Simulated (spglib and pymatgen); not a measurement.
**Cs2NiO2 in I4/mmm**

Space group I4/mmm (No. 139); a = 4.404 Å, b = 4.404 Å, c = 13.583 Å, α = 90.00°, β = 90.00°, γ = 90.00°

```json
[
 {"atom": "Cs", "site": "4e", "symmetry": "4mm", "x": "0.0000", "y": "0.0000", "z": "0.3492"},
 {"atom": "Ni", "site": "2a", "symmetry": "4/mmm", "x": "0.0000", "y": "0.0000", "z": "0.0000"},
 {"atom": "O", "site": "4e", "symmetry": "4mm", "x": "0.0000", "y": "0.0000", "z": "0.1243"}
]
```

Task: Describe the stacking of atomic layers parallel to (110) and the surface mesh of an ideal cut.

Result: Surface mesh 6.229 Å × 7.471 Å, angle 114.6°, area 42.30 Å². The stacking repeats (up to a lateral shift) every 3.114 Å. Layers (atoms within 0.1 Å grouped), per mesh:

| layer | height (Å) | atoms | formal charge | gap to next (Å) |
|---|---|---|---|---|
| 1 | 0.00 | Cs2 Ni O2 | 0 | 3.11 |

With formal charges Cs +1, Ni +2, O -2: every layer is neutral, Tasker type I (non-polar).

Structure: Materials Project mp-755100, relaxed with DFT. Worked out with spglib and pymatgen to 0.01 Å.
